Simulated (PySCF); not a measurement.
HMoO, SMILES [OH][Mo] (connectivity only; charge and spin as stated), neutral, multiplicity 6.

Coordinates come from a PBE-D3(BJ)/def2-TZVPD optimisation. The multiplicity is an assumed one; other spin states were not compared. The def2 effective core potentials stand for the cores of Mo; spin–orbit coupling is left out.

Two levels are set side by side: PBE/def2-TZVPD (PySCF) and r2SCAN/def2-TZVPD (PySCF). Same geometry, gas phase. Differences are taken from unrounded values.

```tsv
quantity	PBE
α-spin orbital gap (eV)	1.42
β-spin orbital gap (eV)	4.85
dipole moment (D)	1.86
mean polarisability (bohr³)	63.7
```

These are the PBE values. What does r2SCAN give? (An estimate is asked for; the answer gives what the named calculation found.)


| quantity | r2SCAN | PBE minus r2SCAN |
|---|---|---|
| α-spin orbital gap (eV) | 1.93 | -0.51 |
| β-spin orbital gap (eV) | 5.90 | -1.05 |
| dipole moment (D) | 2.00 | -0.15 |
| mean polarisability (bohr³) | 61.7 | 2.0 |

Rough cost on one machine, each run with all the roots and properties that it gave: r2SCAN against PBE about 2 times.
